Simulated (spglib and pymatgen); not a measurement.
**CeAl2Cu3 in Cmmm**

Space group Cmmm (No. 65); a = 5.3052 Å, b = 8.8723 Å, c = 4.1477 Å, α = β = γ = 90.00°

```tsv
atom	site	symmetry	x	y	z
Ce	2b	mmm	0.0000	0.5000	0.0000
Al	4f	..2/m	0.2500	0.2500	0.5000
Cu	4i	m2m	0.0000	0.1611	0.0000
Cu	2d	mmm	0.5000	0.5000	0.5000
```

Question: List all atoms of the conventional cell.

Answer: 12 atoms, in fractional coordinates:

| atom | x | y | z |
|---|---|---|---|
| Ce | 0.0000 | 0.5000 | 0.0000 |
| Ce | 0.5000 | 0.0000 | 0.0000 |
| Al | 0.2500 | 0.2500 | 0.5000 |
| Al | 0.2500 | 0.7500 | 0.5000 |
| Al | 0.7500 | 0.2500 | 0.5000 |
| Al | 0.7500 | 0.7500 | 0.5000 |
| Cu | 0.0000 | 0.1611 | 0.0000 |
| Cu | 0.0000 | 0.8389 | 0.0000 |
| Cu | 0.5000 | 0.3389 | 0.0000 |
| Cu | 0.5000 | 0.6611 | 0.0000 |
| Cu | 0.0000 | 0.0000 | 0.5000 |
| Cu | 0.5000 | 0.5000 | 0.5000 |

The structure is the DFT-relaxed one (GGA, GGA+U or r2SCAN) of Materials Project entry mp-1226644. By spglib and pymatgen, symprec 0.01 Å.
